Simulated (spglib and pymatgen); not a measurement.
**LiMg2H7Os structure problem**

Consider the following.

```
CELL_PARAMETERS angstrom
      4.71647     0.00000     0.00000
     -2.35824     4.08458     0.00000
      0.00000     0.00000    10.78627
ATOMIC_POSITIONS crystal
  Li 0.00000 0.00000 0.75000
  Li 0.00000 0.00000 0.25000
  Mg 0.66667 0.33333 0.57595
  Mg 0.33333 0.66667 0.42405
  Mg 0.33333 0.66667 0.07595
  Mg 0.66667 0.33333 0.92405
  H  0.66667 0.33333 0.75000
  H  0.33333 0.66667 0.25000
  H  0.33332 0.16666 0.09525
  H  0.66668 0.83334 0.90475
  H  0.16666 0.33332 0.59525
  H  0.83334 0.66668 0.40475
  H  0.83334 0.16666 0.09525
  H  0.16666 0.83334 0.90475
  H  0.66668 0.83334 0.59525
  H  0.33332 0.16666 0.40475
  H  0.83334 0.66668 0.09525
  H  0.16666 0.33332 0.90475
  H  0.16666 0.83334 0.59525
  H  0.83334 0.16666 0.40475
  Os 0.00000 0.00000 0.50000
  Os 0.00000 0.00000 0.00000
```

Question: What is the symmetry of this crystal? Give space group, standard cell and sites.

Answer: Hexagonal, point group 6/mmm, Pearson symbol hP22; the primitive cell holds 22 atoms. Sites, in one of the equivalent choices of origin:

Space group P6₃/mmc (No. 194); a = b = 4.7165 Å, c = 10.7863 Å, α = β = 90.00°, γ = 120.00°

```tsv
atom	site	symmetry	x	y	z
Li	2b	-6m2	0.0000	0.0000	0.2500
Mg	4f	3m.	0.3333	0.6667	0.0759
H	2c	-6m2	0.3333	0.6667	0.2500
H	12k	.m.	0.3333	0.1667	0.0952
Os	2a	-3m.	0.0000	0.0000	0.0000
```

Structure: Materials Project mp-1210819, relaxed with DFT. By spglib and pymatgen, symprec 0.01 Å.
